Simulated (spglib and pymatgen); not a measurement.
## Sr₂NiClO₃ in P4/nmm

Space group P4/nmm, origin choice 1 (No. 129); a = b = 3.908 Å, c = 14.632 Å, α = β = γ = 90.00°

```
atom  site  symmetry       x       y       z
----  ----  --------  ------  ------  ------
Sr      2c       4mm  0.0000  0.5000  0.0952
Sr      2c       4mm  0.0000  0.5000  0.3408
Ni      2c       4mm  0.5000  0.0000  0.2072
Cl      2c       4mm  0.5000  0.0000  0.4218
O       2c       4mm  0.5000  0.0000  0.0734
O       4f      2mm.  0.0000  0.0000  0.2274
```

Problem. How many optical modes are there at Γ, of which symmetry, and which show in IR and Raman spectra?

Solution. Point group 4/mmm, 14 atoms in the primitive cell, 42 modes. Γ = 6A1g + B1g + 7Eg + 6A2u + B2u + 7Eu. Acoustic: A2u + Eu. IR active: 5A2u + 6Eu. Raman active: 6A1g + B1g + 7Eg. Silent: B2u. (Labels as in phonopy's character tables, standard setting.)…

Structure: Materials Project mp-1104703, relaxed with DFT. Worked out with spglib and pymatgen to 0.01 Å.
